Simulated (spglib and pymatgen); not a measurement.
BaNbS3: one structure

The cell below is in an arbitrary setting: basis, origin, orientation and order of atoms are not standard.

```
BaNbS3
1.0
    6.95266     0.00000    -5.73583
   -6.95266     0.00000     0.00000
   -3.47633     6.02118     0.00000
Ba Nb S
2 2 6
Direct
  0.24037   0.79436   0.59442
  0.74037   0.96103   0.26108
  0.99037   0.87769   0.92775
  0.49037   0.37769   0.92775
  0.74037   0.45732   0.26849
  0.74037   0.96843   0.75738
  0.24037   0.29806   0.09812
  0.24037   0.78695   0.09812
  0.24037   0.29806   0.58701
  0.74037   0.45732   0.75738
```

Find the space group, the conventional cell and the occupied Wyckoff positions.

Hexagonal, point group 6/mmm, Pearson symbol hP10; the primitive cell holds 10 atoms. Sites, in one of the equivalent choices of origin:

Space group P6₃/mmc (No. 194); a = 6.953 Å, b = 6.953 Å, c = 5.736 Å, α = 90.00°, β = 90.00°, γ = 120.00°

| atom | site | symmetry | x | y | z |
|---|---|---|---|---|---|
| Ba | 2d | -6m2 | 0.6667 | 0.3333 | 0.2500 |
| Nb | 2a | -3m. | 0.0000 | 0.0000 | 0.0000 |
| S | 6h | mm2 | 0.1704 | 0.3407 | 0.2500 |

Structure: Materials Project mp-35143, relaxed with DFT. (spglib and pymatgen; tolerance 0.01 Å.)
